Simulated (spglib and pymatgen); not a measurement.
Space group Fm-3m (No. 225); a = b = c = 12.026 Å, α = β = γ = 90.00°

```json
[
 {"atom": "Cs", "site": "8c", "symmetry": "-43m", "x": "0.2500", "y": "0.2500", "z": "0.2500"},
 {"atom": "Na", "site": "4b", "symmetry": "m-3m", "x": "0.5000", "y": "0.5000", "z": "0.5000"},
 {"atom": "Sc", "site": "4a", "symmetry": "m-3m", "x": "0.0000", "y": "0.0000", "z": "0.0000"},
 {"atom": "I", "site": "24e", "symmetry": "4m.m", "x": "0.0000", "y": "0.0000", "z": "0.2404"}
]
```

### Question
How many optical modes are there at Γ, of which symmetry, and which show in IR and Raman spectra?

### Answer
Point group m-3m, 10 atoms in the primitive cell, 30 modes. Γ = A1g + Eg + T1g + 2T2g + 5T1u + T2u. Acoustic: T1u. IR active: 4T1u. Raman active: A1g + Eg + 2T2g. Silent: T1g + T2u. (Labels as in phonopy's character tables, standard setting.)

The structure is the DFT-relaxed one (GGA, GGA+U or r2SCAN) of Materials Project entry mp-1112141. Worked out with spglib and pymatgen to 0.01 Å.
